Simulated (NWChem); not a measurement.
```
               SMILES    formula  geometry optimised at
-  ------------------  ---------  ---------------------
A         c1cccc(c1)N      C6H7N          PBE0/def2-SVP
B            C1CSCSC1     C4H8S2          PBE0/def2-SVP
C            C(=NB)=O     CH2BNO          PBE0/def2-SVP
D  F[SiH2][Si@H](F)Cl  Si2H3ClF2          PBE0/def2-SVP
```

Task: Rank by dipole moment, lowest first, as NWChem gives it at B3LYP/STO-3G. Flexible species stand in one conformer each, which need not be the lowest.

Result: C (0.06 D), B (1.14 D), A (1.95 D), D (3.00 D)
